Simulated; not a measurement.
Vertical ionisation energy to the doublet of organics with nitrogen, in eV, species as SMILES. Terms: non-relativistic; each state is the SCF solution reached for its charge and spin; no dispersion term unless named; spin-orbit terms left out; 6-31G* and kin with 6d, 5d where marked; UHF or UKS for open shells. Ab initio and DFT rows: single points at B3LYP-D3(BJ) geometries.

wB97M-V/def2-TZVPD is a level with limits of its own, not a measurement.

The rows were drawn at random among computed neutral closed-shell members with both values; the withheld row is one of them. Species whose geometry shows other bonds than their SMILES are left out. No case is left out for the size of its miss. Left out are saddle points of the reference geometry, anions that the best level run finds unbound, excited spin states, species near biochemistry, cases with under five habitual levels, runs that failed or whose electronic state is in doubt, and table entries that another table contradicts. Sets whose x spans too little for a line are not fitted.

| case | B3LYP/6-31G* (x) | wB97M-V/def2-TZVPD (y) |
|---|---|---|
| CC(N)=O | 9.54 | 9.83 |
| CCN [ethanamine] | 9.17 | 9.48 |
| C[N+]#[C-] | 11.19 | 11.51 |
| c1ccncc1 | 9.34 | 9.70 |
| NC=O | 10.07 | 10.30 |

Fit y = a + b·x by least squares, and use it to estimate the value at wB97M-V/def2-TZVPD for CN(C)C, where B3LYP/6-31G* gives 8.17 eV.

Means: x 9.8620, y 10.1640. Sums about the means: Sxx 2.6619, Sxy 2.6389. Slope b = Sxy/Sxx = 0.9914, intercept a = mean y - b·mean x = 0.387; the rows scatter about the line by 0.042 (root mean square). Prediction for CN(C)C: 8.49 eV. It lies outside the range of the table, so the fit extrapolates. The value at wB97M-V/def2-TZVPD is 8.41 eV, so the fit misses by +0.08 eV, against -0.24 eV without it. The fit is meant for species like these alone.
